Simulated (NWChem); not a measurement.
Isomers of CH6FNOSi, each optimised at B3LYP/6-31G* with NWChem, gas phase unless a solvent is named. Flexible species stand in one conformer each, which need not be the lowest. Pople sets run with spherical d functions. Relative energies count from the lowest isomer at each level and are electronic, without zero-point energy, on those geometries. Shieldings are non-relativistic GIAO values without spin-orbit effects.

A: CN[Si@H](O)F
B: N[Si@@H](O)CF
C: O(C)[SiH](F)N
D: NC[Si@@H](O)F

```
quantity                                                       A      B      C      D
---------------------------------------------------------  -----  -----  -----  -----
relative energy, PBE/def2-TZVP (kcal/mol)                    0.0   42.3    3.8   17.9
relative energy, TPSSh/def2-TZVP (kcal/mol)                  0.0   44.0    2.3   20.8
orbital gap (eV), B3LYP/6-31G*                              7.99   8.01   8.85   7.13
highest harmonic frequency (cm⁻¹), B3LYP/6-31G*             3805   3789   3680   3808
29Si shift against tetramethylsilane, PBE0/pcSseg-1 (ppm)  -36.2  -24.9  -42.2  -13.8
```
